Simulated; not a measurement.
Input:

Input for the program:
```yaml
crystal:
  periodic: [false, false, false]
  atoms:
    - {symbol: Be, position_ang: [-1.08798681, -0.64175935, 0.00467535]}
    - {symbol: Be, position_ang: [1.09965026, -0.62090850, 0.02888198]}
    - {symbol: Be, position_ang: [-0.01166345, 1.26266785, -0.03355733]}
basis:
  gaussian:
    orbitals: def2-SVPD
magnetization: {spin_polarized: false}
correlation: {method: ccsd_t, electrons: outside_noble_gas}
output: {forces: true}
```

Question: Predict the final energy.

Answer: -43.79216 Eh (CCSD(T)/def2-SVPD). The basis has 36 functions.

The program attaches cautions to this result: large difference.
